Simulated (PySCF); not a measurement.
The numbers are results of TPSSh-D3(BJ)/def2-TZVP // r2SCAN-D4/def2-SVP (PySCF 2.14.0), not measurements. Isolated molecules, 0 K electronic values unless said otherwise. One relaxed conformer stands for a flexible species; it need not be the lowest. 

Reference species: [Cd(Br)2] (neutral, multiplicity 1).

The mean distance from the central atom to its bonded neighbours is 2.404 Å. The LUMO comes out as -2.68 eV.

Changed species: [Cd(OCH3)2] (0 of 2 OCH3 replaced by Br; the reference has 2 of 2 OCH3 replaced by Br).

### Question
What does the change do to the mean distance from the central atom to its bonded neighbours and LUMO?

### Answer
the mean distance from the central atom to its bonded neighbours falls by 0.438 Å, to 1.966 Å; the LUMO increases by 0.84 eV, to -1.84 eV.
